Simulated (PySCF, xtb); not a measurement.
Al(F) cation (AlF), SMILES [F][Al] (connectivity only; charge and spin as stated), charge +1, multiplicity 2.

Harmonic wavenumbers (cm⁻¹) from GFN2-xTB (xtb) at its own minimum, in rising order: 855.

What does PBE-D3(BJ)/def2-TZVPD run with PySCF 2.14.0 give at its own minimum? (Estimate from the structure and the level; the computed values follow.)

884. Paired by order, the mean absolute difference is 28 cm⁻¹ and the zero-point energies are 1.2 and 1.3 kcal/mol.
